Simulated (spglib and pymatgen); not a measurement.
The cell below is in an arbitrary setting: basis, origin, orientation and order of atoms are not standard.

```yaml
crystal:
  lattice:
    - [-3.41414, -2.24115, -4.38775]
    - [-1.71690, 4.95849, 2.89778]
    - [8.95188, 15.48313, -2.59035]
  atoms:
    - { symbol: Ba, position: [0.48285, 0.80648, 0.09392] }
    - { symbol: Ba, position: [0.30039, 0.98893, 0.24480] }
    - { symbol: Ba, position: [0.99863, 0.29069, 0.94304] }
    - { symbol: Ba, position: [0.16530, 0.12403, 0.44304] }
    - { symbol: Ba, position: [0.46706, 0.82227, 0.74480] }
    - { symbol: Ba, position: [0.98285, 0.30648, 0.59392] }
    - { symbol: O, position: [0.96446, 0.79214, 0.75311] }
    - { symbol: O, position: [0.64608, 0.11052, 0.43473] }
    - { symbol: O, position: [0.64608, 0.64325, 0.43473] }
    - { symbol: O, position: [0.49719, 0.32487, 0.75311] }
    - { symbol: O, position: [0.97336, 0.78750, 0.09392] }
    - { symbol: O, position: [0.81961, 0.00244, 0.25311] }
    - { symbol: O, position: [0.49234, 0.79699, 0.59392] }
    - { symbol: O, position: [0.50183, 0.31597, 0.09392] }
    - { symbol: O, position: [0.97336, 0.31597, 0.09392] }
    - { symbol: O, position: [0.96851, 0.78810, 0.93473] }
    - { symbol: O, position: [0.96446, 0.32487, 0.75311] }
    - { symbol: O, position: [0.50123, 0.32082, 0.93473] }
    - { symbol: O, position: [0.17881, 0.64325, 0.43473] }
    - { symbol: O, position: [0.81961, 0.46972, 0.25311] }
    - { symbol: O, position: [0.96387, 0.79699, 0.59392] }
    - { symbol: O, position: [0.49234, 0.32546, 0.59392] }
    - { symbol: O, position: [0.28689, 0.46972, 0.25311] }
    - { symbol: O, position: [0.50123, 0.78810, 0.93473] }
    - { symbol: Ru, position: [0.56508, 0.72424, 0.50949] }
    - { symbol: Ru, position: [0.73394, 0.55538, 0.67835] }
    - { symbol: Ru, position: [0.90061, 0.38872, 0.17835] }
    - { symbol: Ru, position: [0.73175, 0.55758, 0.00949] }
    - { symbol: Sm, position: [0.23285, 0.05648, 0.84392] }
    - { symbol: Sm, position: [0.73285, 0.55648, 0.34392] }
```

### Question
What is the symmetry of this crystal? Give space group, standard cell and sites.

### Answer
Hexagonal, point group 6/mmm, Pearson symbol hP30; the primitive cell holds 30 atoms. Sites, in one of the equivalent choices of origin:

Space group P6₃/mmc (No. 194); a = 5.994 Å, b = 5.994 Å, c = 14.791 Å, α = 90.00°, β = 90.00°, γ = 120.00°

| atom | site | symmetry | x | y | z |
|---|---|---|---|---|---|
| Ba | 4f | 3m. | 0.6667 | 0.3333 | 0.0991 |
| Ba | 2b | -6m2 | 0.0000 | 0.0000 | 0.2500 |
| Sm | 2a | -3m. | 0.0000 | 0.0000 | 0.0000 |
| Ru | 4f | 3m. | 0.3333 | 0.6667 | 0.1656 |
| O | 12k | .m. | 0.1776 | 0.3552 | 0.0908 |
| O | 6h | mm2 | 0.0190 | 0.5095 | 0.2500 |

The structure is the DFT-relaxed one (GGA, GGA+U or r2SCAN) of Materials Project entry mp-6077. (spglib and pymatgen; tolerance 0.01 Å.)
